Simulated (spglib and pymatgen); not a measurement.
# K(MoS)3: one structure

```
K(MoS)3
1.0
    8.85909     0.00000     0.00000
   -4.42955     7.67220     0.00000
    0.00000     0.00000     4.42262
K Mo S
2 6 6
Direct
  0.33333   0.66667   0.75000
  0.66667   0.33333   0.25000
  0.03245   0.84677   0.75000
  0.96755   0.15323   0.25000
  0.18568   0.03245   0.25000
  0.81432   0.96755   0.75000
  0.15323   0.18568   0.75000
  0.84677   0.81432   0.25000
  0.35234   0.06399   0.75000
  0.64766   0.93601   0.25000
  0.28835   0.35234   0.25000
  0.71165   0.64766   0.75000
  0.93601   0.28835   0.75000
  0.06399   0.71165   0.25000
```

Problem. Compute the reciprocal basis b1, b2, b3 (a_i·b_j = 2π δ_ij).

Solution. rows in 1/Å:
```
0.7092  0.4095  0.0000
0.0000  0.8190  0.0000
0.0000  0.0000  1.4207
```

Zone volume 0.8252 Å⁻³.

Problem. Reduce the Γ-centred 6×6×10 Monkhorst–Pack mesh by symmetry and time reversal: how many points are left?

Solution. 48 of 360.

Structure: Materials Project mp-8116, relaxed with DFT. (spglib and pymatgen; tolerance 0.01 Å.)
